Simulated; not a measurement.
# Structural relaxation of random alloy of the zinc-blende GaP-GaAs line, x = 0.125 (64 atoms), part 3 of 3

Wanted: the relaxed structure of random alloy of the zinc-blende GaP-GaAs line, x = 0.125 (64 atoms) and its electronic structure.

Kohn-Sham DFT, PBE, PAW (set soft_2), plane waves.

The cell: 32 Ga, 28 P and 4 As. The host structure and its lattice constant were typed by rule, without a check against the phase diagram. Only the Γ point is sampled in the main run, in a cell whose shortest periodic width is 11 Å.

So far. Step 3 (Cell and atoms relaxed): The relaxation changed the energy by -12.3 meV/atom, and atoms moved by 0.052 Å r.m.s., 0.14 Å at most. Step 6 (K-mesh 2×2×2): Forces differ from those of the single point at the relaxed geometry by 7.3 meV/Å r.m.s.; the energy by -77 meV/atom, the pressure by -0.33 GPa and the gap by +0.014 eV. It took 5.1 min and 8 cycles; the reference's time can't be set against it, since the two runs asked for unlike analyses.

### 7. Functional HSE06

HSE06 mixes in a quarter of exact exchange at short range, which counters self-interaction, at a higher cost.

This step: Kohn-Sham DFT, HSE06, PAW (set soft_2), plane waves.

Input file input.yaml:

```yaml
crystal:
  lattice:
    - [11.08602, -0.00323, 0.00109]
    - [-0.00323, 11.08545, 0.00118]
    - [0.00109, 0.00118, 11.08686]
  atoms:
    [... the 64 atom lines of step 5 ...]
kpoints:
  mp_grid: { grid: [1, 1, 1] }
hamiltonian:
  xc: hse06
scf:
  occupations: { method: fermi_dirac, width: 0.025 }
output:
  forces: true
  stress: true
  populations: true
  dos:
    method: { smearing: { sigma: 0.08 } }
    de: 0.05
    projected: { site_lists: { As: [As], Ga: [Ga], P: [P] } }
  eigenvalues: true
```

Command:

```bash
> dft run input.yaml --threads 4 --pin off --max-ram 8192MiB --backend cpu --events-out ev --progress --plain --runs-dir out
```

Numbers of over 12 decimals in the logs are rounded to 6 here.

The program printed:

```text
Warning: output.stress: scf.convergence.dr2_threshold = 1e-7 eV (the SCF's general default) is looser than the 1.6e-9 eV advised for a printed stress (1e-10 eV for each atom of the cell: 64, of which 16 are counted). What an SCF threshold leaves in a stress goes as its square root, and in the free energy as the threshold itself, and one threshold admits the most on a small cell: [...]
Warning: output.stress: scf.exx.energy_threshold = 1e-6 eV is looser than the 1.6e-7 eV advised for a stress under a hybrid functional (1e-8 eV for each atom of the cell: 64, of which 16 are counted). Every SCF of the exchange loop can meet its threshold on dr2 while the loop round them stops early: [...]
exact exchange: scf.exx.singularity resolves to wigner_seitz, which cuts the screened interaction at the faces of the exchange supercell's Wigner-Seitz cell, so that each pair interacts once, at the shortest of its separations (the periodic images that this leaves out come, [...]
[...]
Crystal: 64 atoms, lattice volume = 1362.503 Å³
Basis set: ecut = 420 eV, 26745 PW (Γ), exchange–correlation on 150×150×150 points (8 copies of the dense FFT grid, shifted against one another)
Bands: 372, of which v1, the nominal top of the filled ones, is band 308 counted from 1 (307 counted from 0)
Symmetry: 1 space group operations
[...]
k-points: 1
[...]
SCF iter   1: F=—  HF=-161661.798650 eV  |F-HF|=—  |Δ(HF+E_count)|=         —  Δρ=1.52e-3  dr2=1.99e-2  ethr=1.77e-3  ⟨swp⟩=18.0  Hψ=1569  notcnv=0
[...]
SCF iter   6: F=-161661.816093 eV  HF=-161661.816099 eV  |F-HF|=6.71e-6  |Δ(HF+E_count)|=   2.17e-5  Δρ=2.08e-5  dr2=1.28e-5  ethr=2.62e-9  ⟨swp⟩=5.0  Hψ=1516  notcnv=0  defer=6
[...]
SCF 1 stopped early in 6 iterations: F = -161661.816093 eV  dr2 = 1.28e-5
[...]
Exchange kernel: α = 0.2500, screened, ω = 0.2079 Å⁻¹, Wigner–Seitz truncation, v(0) = 951.2172 eV·Å³, q-mesh 1×1×1, nearest image of the exchange supercell L = 11.09 Å, pair-density grid 50×50×50, without the augmentation charges, whose exchange is taken in its separable form (sized by the pseudopotential files, [...]
Frozen-core exchange: fock
SCF iter   1: F=—  HF=-161698.939623 eV  |F-HF|=—  |Δ(HF+E_count)|=         —  Δρ=1.27e-2  dr2=8.80e-1  ethr=2.08e-8  ⟨swp⟩=20.0  Hψ=2604  notcnv=4
[...]
SCF iter   7: F=—  HF=-161698.719623 eV  |F-HF|=—  |Δ(HF+E_count)|=   7.28e-3  Δρ=2.31e-4  dr2=3.96e-4  ethr=2.08e-8  ⟨swp⟩=5.0  Hψ=1376  notcnv=0
SCF iter   8: F=-161698.719344 eV  HF=-161698.719348 eV  |F-HF|=4.00e-6  |Δ(HF+E_count)|=   2.74e-4  Δρ=2.40e-5  dr2=1.02e-5  ethr=2.08e-8  ⟨swp⟩=4.0  Hψ=1128  notcnv=0
SCF 2 stopped early in 8 iterations: F = -161698.719344 eV  dr2 = 1.02e-5
  Residual-converged pass: ⟨swp⟩=4.0  Hψ=958  notcnv=0  max |occ|·‖R‖ = 5.9e-6 eV (tolerance 6.7e-6 eV)  dr2=1.03e-5  dr2_onsite=8.13e-7  max |Δocc| = 0.0e0
hybrid outer 1: dexx = +2.924e-1 eV, tail = 7.88e-4 eV
[...]
Frozen-core exchange: fock
SCF iter   1: F=—  HF=-161698.713489 eV  |F-HF|=—  |Δ(HF+E_count)|=         —  Δρ=5.05e-5  dr2=5.99e-5  ethr=6.40e-7  ⟨swp⟩=14.0  Hψ=935  notcnv=0
[...]
SCF iter   6: F=—  HF=-161698.713516 eV  |F-HF|=—  |Δ(HF+E_count)|=   6.89e-7  Δρ=2.00e-6  dr2=1.48e-7  ethr=2.19e-11  ⟨swp⟩=5.0  Hψ=1203  notcnv=0  defer=6
SCF iter   7: F=-161698.713516 eV  HF=-161698.713516 eV  |F-HF|=3.46e-9  |Δ(HF+E_count)|=   3.54e-8  Δρ=4.06e-7  dr2=8.45e-9  ethr=2.19e-11  ⟨swp⟩=4.0  Hψ=781  notcnv=0  defer=6
SCF 3 converged in 7 iterations: F = -161698.713516 eV  dr2 = 8.45e-9
[...]
hybrid outer 2: dexx = +2.892e-5 eV, tail = 3.90e-7 eV, Δε = 3.07e-3 eV (about 8.03e-5 eV left of the loop's levels), ΔF = 6.78e-3 eV/Å (tail 8.10e-4)
[...]
Frozen-core exchange: fock
SCF iter   1: F=—  HF=-161698.713512 eV  |F-HF|=—  |Δ(HF+E_count)|=         —  Δρ=1.41e-6  dr2=2.55e-8  ethr=3.16e-10  ⟨swp⟩=20.0  Hψ=1154  notcnv=6
[...]
SCF iter   2: F=-161698.713512 eV  HF=-161698.713512 eV  |F-HF|=3.58e-9  |Δ(HF+E_count)|=   2.71e-9  Δρ=4.68e-7  dr2=8.07e-9  ethr=7.11e-12 (applied; sched 3.11e-12)  ⟨swp⟩=4.0  Hψ=1010  notcnv=0
SCF 4 converged in 2 iterations: F = -161698.713512 eV  dr2 = 8.07e-9
[...]
hybrid SCF converged: 3 outer / 17 inner (+6 warm-up), last move |dexx| = 1.50e-8 eV, tail = 1.77e-8 eV
Stability not checked: this state was not tested for a lower state beside it, because the functional holds exact exchange (a hybrid, or Hartree-Fock), whose exchange loop this test does not read (fock_operator; see scf.lower_state_search)
Free energy (F): -161698.713512 eV
Frozen-core exchange: fock
[...]
Internal energy: -161698.713512 eV  (E = F + TS)
E sigma→0 (E₀):  -161698.713512 eV
Fermi energy:    7.522260 eV
[...]
Σ components = -161698.713512   (vs F -161698.713512, Δ=0.00e0)
--- Forces (eV/Å), atoms counted from 1 ---
  atom   1  Ga    -0.00843441     0.00012932     0.00277706
  atom   2  P     -0.00581500     0.00729168     0.00151973
  atom   3  Ga     0.01801984     0.02372629     0.01644744
  atom   4  As     0.01175974     0.00850414    -0.00160436
[...]
atom  64  P     -0.00623891     0.00648187    -0.00176967
  max |Σ_I F_I| component: 1.04e-4 eV/Å
--- Stress (GPa, compression-positive) ---
       -1.889397       0.038465      -0.008496
        0.038465      -1.888273      -0.011429
       -0.008496      -0.011429      -1.895613
  P = ⅓ Tr σ = -1.8911 GPa (-18.911 kbar)
--- Band table (eV) ---
[...]
--- Löwdin populations: 64 sites ---
  site symbol       q [e]
     0     Ga     12.8837
     1      P      5.0717
     2     Ga     12.8805
[...]
63      P      5.0713
  spilling = 0.002458 (of n_electrons = 616.000000)
```

The job ended after 10 min (4 threads of Intel Xeon at 2.50GHz (Skylake/Cascade Lake), shared host; peak memory 4.2 GiB).

The program notes that the exchange threshold is loose for the stress and the SCF threshold is loose for the stress.

Geometry and reference: those of the single point at the relaxed geometry.

Forces differ from those of the single point at the relaxed geometry by 9.9 meV/Å r.m.s.; the pressure by -1.9 GPa and the gap by +0.93 eV. It took 10 min and 23 cycles; the reference's time can't be set against it, since the two runs asked for unlike analyses.

Read from the output:

| Property | Result |
| --- | --- |
| free energy | -161698.7135 eV |
| free energy per atom | -2526.5424 eV/atom |
| SCF cycles | 23 |
| pressure | -1.891 GPa |
| r.m.s. force component | 0.01171 eV/Å |
| longest force | 0.05377 eV/Å |
| Fermi energy | 7.522 eV |
| gap (highest filled to lowest empty level) | 2.236 eV |
| spilling of the projection | 0.002458 |

Löwdin charges by element (they lack the spilled electrons, 0.024 e an atom on average):

| element | coordination | atoms | mean charge (e) | spread | least | most |
| --- | --- | --- | --- | --- | --- | --- |
| As | all | 4 | -0.0859 | 6.0e-4 | -0.0868 | -0.0852 |
| Ga | all | 32 | 0.120 | 0.0037 | 0.111 | 0.127 |
| P | all | 28 | -0.0704 | 0.0011 | -0.073 | -0.0686 |

Density of states as counts of states in windows of 1 eV (from the Fermi level), total and the larger projections:

| from (eV) | to (eV) | total | P p | Ga p | Ga s | As p | P s |
| --- | --- | --- | --- | --- | --- | --- | --- |
| -18 | -17 | 0.2 | 0.0 | 0.0 | 0.0 | 0.0 | 0.0 |
| -17 | -15 | 0.0 | 0.0 | 0.0 | 0.0 | 0.0 | 0.0 |
| -15 | -14 | 2.0 | 0.0 | 0.0 | 0.9 | 0.0 | 0.9 |
| -14 | -13 | 12.0 | 0.4 | 2.8 | 2.9 | 0.1 | 4.7 |
| -13 | -12 | 32.0 | 1.0 | 7.6 | 5.5 | 0.1 | 14.7 |
| -12 | -11 | 18.0 | 0.0 | 5.5 | 0.0 | 0.0 | 10.7 |
| -11 | -9 | 0.0 | 0.0 | 0.0 | 0.0 | 0.0 | 0.0 |
| -9 | -8 | 24.8 | 10.3 | 1.7 | 11.2 | 1.2 | 0.2 |
| -8 | -7 | 3.9 | 1.6 | 0.3 | 1.5 | 0.2 | 0.3 |
| -7 | -6 | 21.2 | 8.3 | 2.4 | 6.7 | 1.1 | 2.2 |
| -6 | -5 | 11.8 | 5.5 | 0.6 | 3.0 | 0.4 | 1.9 |
| -5 | -4 | 50.8 | 27.1 | 17.7 | 1.4 | 3.6 | 0.4 |
| -4 | -3 | 11.1 | 6.6 | 3.6 | 0.0 | 0.8 | 0.0 |
| -3 | -2 | 62.2 | 39.2 | 16.1 | 0.0 | 6.1 | 0.0 |
| -2 | -1 | 6.0 | 4.2 | 0.7 | 0.0 | 1.0 | 0.0 |
| -1 | 0 | 0.0 | 0.0 | 0.0 | 0.0 | 0.0 | 0.0 |
| 0 | 1 | 0.1 | 0.0 | 0.0 | 0.0 | 0.0 | 0.0 |
| 1 | 2 | 33.9 | 4.6 | 10.8 | 9.0 | 0.6 | 4.8 |
| 2 | 3 | 24.0 | 4.9 | 8.3 | 5.1 | 0.7 | 2.2 |
| 3 | 4 | 18.0 | 2.8 | 7.3 | 1.7 | 0.4 | 2.1 |
| 4 | 5 | 40.0 | 11.6 | 14.6 | 4.6 | 1.4 | 0.0 |

Between -26 and -18 eV lie 320 more states.

The stored curve holds about 576 of the 616 electrons; the rest, give or take the few that broadening carries across the Fermi level, lie in deeper levels below its range.

The levels nearest the highest filled one (over half full), pooled over k-points and spins:

| level less the highest filled one (eV) | occupation |
| --- | --- |
| -1.07 | 2 |
| -1.03 | 2 |
| -1.00 | 2 |
| -0.0229 | 2 |
| -0.0154 | 2 |
| 0 | 2 |
| 2.24 | 0 |
| 2.26 | 0 |
| 2.27 | 0 |
| 2.28 | 0 |
| 2.29 | 0 |
| 2.30 | 0 |

### 8. Functional r2SCAN (500 eV)

The meta-GGA r2SCAN uses the kinetic energy density as well as the density and its gradient. Besides, the cutoff goes from 420 to 500 eV.

This step: Kohn-Sham DFT, r2SCAN, PAW (set soft_2), plane waves.

Changes to input.yaml since step 7:

```diff
@@ -10,3 +10,3 @@
 hamiltonian:
-  xc: hse06
+  xc: r2scan
 scf:
```

The program printed:

```text
[...]
Crystal: 64 atoms, lattice volume = 1362.503 Å³
Basis set: ecut = 500 eV, 34505 PW (Γ), exchange–correlation on 324×324×324 points (64 copies of the dense FFT grid, shifted against one another)
Bands: 372, of which v1, the nominal top of the filled ones, is band 308 counted from 1 (307 counted from 0)
Symmetry: 1 space group operations
[...]
k-points: 1
[...]
SCF iter   1: F=—  HF=-162030.924660 eV  |F-HF|=—  |Δ(HF+E_count)|=         —  Δρ=9.20e-3  dr2=5.08e-1  dr2_τ=2.20e-1  ethr=1.77e-3  ⟨swp⟩=8.0  Hψ=1403  notcnv=0  defer=15
[...]
SCF iter   8: F=—  HF=-162031.285602 eV  |F-HF|=—  |Δ(HF+E_count)|=   5.09e-7  Δρ=4.26e-6  dr2=3.12e-7  dr2_τ=3.31e-9  ethr=2.57e-10  ⟨swp⟩=2.0  Hψ=621  notcnv=0  defer=53
SCF iter   9: F=-162031.285601 eV  HF=-162031.285601 eV  |F-HF|=3.75e-9  |Δ(HF+E_count)|=   1.09e-7  Δρ=1.31e-6  dr2=2.34e-8  dr2_τ=8.85e-10  ethr=1.62e-11  ⟨swp⟩=13.0  Hψ=1913  notcnv=0
SCF 1 converged in 9 iterations: F = -162031.285601 eV  dr2 = 2.34e-8
[...]
SCF converged after 9 iterations
Free energy (F): -162031.285601 eV
[...]
Internal energy: -162031.285601 eV  (E = F + TS)
E sigma→0 (E₀):  -162031.285601 eV
Fermi energy:    7.533182 eV
[...]
Σ components = -162031.285601   (vs F -162031.285601, Δ=0.00e0)
--- Forces (eV/Å), atoms counted from 1 ---
  atom   1  Ga    -0.00992539    -0.00024802     0.00072459
  atom   2  P     -0.00701490     0.00663286     0.00162727
  atom   3  Ga     0.02059209     0.02680329     0.01820370
  atom   4  As     0.01083003     0.01048155     0.00086387
[...]
atom  64  P     -0.00801587     0.00560386    -0.00234805
  max |Σ_I F_I| component: 6.32e-6 eV/Å
--- Stress (GPa, compression-positive) ---
       -2.464389       0.038432      -0.008565
        0.038432      -2.462885      -0.011395
       -0.008565      -0.011395      -2.470614
  P = ⅓ Tr σ = -2.4660 GPa (-24.660 kbar)
--- Band table (eV) ---
[...]
--- Löwdin populations: 64 sites ---
  site symbol       q [e]
     0     Ga     12.9042
     1      P      5.0486
     2     Ga     12.8966
[...]
63      P      5.0482
  spilling = 0.002572 (of n_electrons = 616.000000)
```

The job ended after 88 s (4 threads; peak memory 3.5 GiB; 5.3 min of CPU time).

Geometry and reference: those of the single point at the relaxed geometry.

Forces differ from those of the single point at the relaxed geometry by 11 meV/Å r.m.s.; the pressure by -2.5 GPa and the gap by +0.45 eV. It took 88 s and 9 cycles; the reference's time can't be set against it, since the two runs asked for unlike analyses.

### 9. Functional PBEsol

PBEsol restores the gradient expansion of exchange for slowly varying densities and usually gives shorter bonds in solids than PBE.

This step: Kohn-Sham DFT, PBEsol, PAW (set soft_2), plane waves.

Changes to input.yaml since step 8:

```diff
@@ -10,3 +10,3 @@
 hamiltonian:
-  xc: r2scan
+  xc: pbesol
 scf:
```

The program printed:

```text
[...]
Crystal: 64 atoms, lattice volume = 1362.503 Å³
Basis set: ecut = 420 eV, 26745 PW (Γ), exchange–correlation on 150×150×150 points (8 copies of the dense FFT grid, shifted against one another)
Bands: 372, of which v1, the nominal top of the filled ones, is band 308 counted from 1 (307 counted from 0)
Symmetry: 1 space group operations
[...]
k-points: 1
[...]
SCF iter   1: F=—  HF=-159775.033053 eV  |F-HF|=—  |Δ(HF+E_count)|=         —  Δρ=2.07e-3  dr2=9.81e-2  ethr=1.77e-3  ⟨swp⟩=7.0  Hψ=1438  notcnv=0  defer=9
[...]
SCF iter   7: F=—  HF=-159774.936778 eV  |F-HF|=—  |Δ(HF+E_count)|=   2.91e-6  Δρ=6.52e-6  dr2=5.90e-7  ethr=3.54e-10  ⟨swp⟩=3.0  Hψ=645  notcnv=0  defer=53
SCF iter   8: F=-159774.936778 eV  HF=-159774.936778 eV  |F-HF|=2.28e-8  |Δ(HF+E_count)|=   3.32e-7  Δρ=1.46e-6  dr2=2.74e-8  ethr=1.62e-11  ⟨swp⟩=13.0  Hψ=2127  notcnv=0
SCF 1 converged in 8 iterations: F = -159774.936778 eV  dr2 = 2.74e-8
[...]
SCF converged after 8 iterations
Free energy (F): -159774.936778 eV
[...]
Internal energy: -159774.936778 eV  (E = F + TS)
E sigma→0 (E₀):  -159774.936778 eV
Fermi energy:    7.385902 eV
[...]
Σ components = -159774.936778   (vs F -159774.936778, Δ=0.00e0)
--- Forces (eV/Å), atoms counted from 1 ---
  atom   1  Ga    -0.00877693    -0.00065514     0.00060555
  atom   2  P     -0.00448199     0.00486788     0.00015682
  atom   3  Ga     0.00974749     0.01514969     0.00779017
  atom   4  As     0.01253077     0.00615503    -0.00348535
[...]
atom  64  P     -0.00552964     0.00710525    -0.00083602
  max |Σ_I F_I| component: 3.97e-6 eV/Å
--- Stress (GPa, compression-positive) ---
       -2.863322       0.035354      -0.007665
        0.035354      -2.861986      -0.010342
       -0.007665      -0.010342      -2.869139
  P = ⅓ Tr σ = -2.8648 GPa (-28.648 kbar)
--- Band table (eV) ---
[...]
--- Löwdin populations: 64 sites ---
  site symbol       q [e]
     0     Ga     12.9530
     1      P      5.0048
     2     Ga     12.9462
[...]
63      P      5.0044
  spilling = 0.002313 (of n_electrons = 616.000000)
```

It took 34 s on 4 threads; peak memory 1.8 GiB; 2 min of CPU time.

Geometry and reference: those of the single point at the relaxed geometry.

Forces differ from those of the single point at the relaxed geometry by 5.9 meV/Å r.m.s.; the pressure by -2.9 GPa and the gap by -0.081 eV.

### 10. The ladder side by side

Each row is set against the single point at the relaxed geometry (Kohn-Sham DFT, PBE, PAW (set soft_2), plane waves; r.m.s. force component 0.00544 eV/Å). Energies are set beside the reference only for runs with its functional, potentials and electron count. Times are for 4 threads of Intel Xeon at 2.50GHz (Skylake/Cascade Lake), shared host. The reference's time includes grids, which some other runs skip.

| run | Δ force, r.m.s. (meV/Å) | Δ energy (meV/atom) | Δ pressure (GPa) | Δ gap (eV) | cycles | time | host memory (GiB) |
| --- | --- | --- | --- | --- | --- | --- | --- |
| reference | - | - | - | - | 8 | 48 s | 1.8 |
| k-mesh 2×2×2 | 7.33 | -77.1 | -0.334 | 0.0136 | 8 | 5.1 min | 6.0 |
| functional HSE06 | 9.89 | - | -1.90 | 0.928 | 23 | 10 min | 4.2 |
| functional r2SCAN (500 eV) | 11.3 | - | -2.47 | 0.447 | 9 | 88 s | 3.5 |
| functional PBEsol | 5.86 | - | -2.87 | -0.0805 | 8 | 34 s | 1.8 |

### 11. Summary of results

* energy change in the relaxation: -12.33 meV/atom
* r.m.s. displacement: 0.052 Å
* largest displacement: 0.137 Å
* free energy per atom: -2525.9663 eV/atom
* density: 4.141 g/cm³
* pressure: 0.00417 GPa
* r.m.s. force component: 0.00544 eV/Å
* gap (highest filled to lowest empty level): 1.309 eV
* wall time of the 7 DFT runs: 21 min

In words: Relaxation lowers the energy by 12.3 meV/atom and moves atoms by 0.052 Å r.m.s.; the r.m.s. force component goes from 0.33 to 0.0054 eV/Å. Displacements are taken in the final cell, so they leave out its strain. By the final cutoffs no bond was broken or made. The cell grew by 0.2 % in volume. From the first step to the last the energy fell by 0.789 eV, across changes of basis, and the largest move was 0.14 Å (Ga11). The Ga-As bonds change most in mean length: from 2.395 Å (spread 0.036) to 2.454 Å (spread 0.006). With the cutoffs above, all As atoms have 4, all Ga atoms have 4 and all P atoms have 4 bonded neighbours. The highest filled and lowest empty levels differ by 1.31 eV (at Γ alone); a semilocal functional tends to put such gaps too low.

Among the changes of functional, dispersion, potentials or spin set against this reference, functional r2SCAN (500 eV) moves the forces most, by 11 meV/Å r.m.s. The gap changes by +0.93 eV with HSE06.

[Logs are printed without paths, hosts, clocks, repeated set-up lines and the standing remarks that a program may print on its own settings, such as how far it seeks lower states.]

[Hosts, paths, dates, database ids (printed as entryN), source tags and the programs' standing remarks are cut or masked in the printed files.]
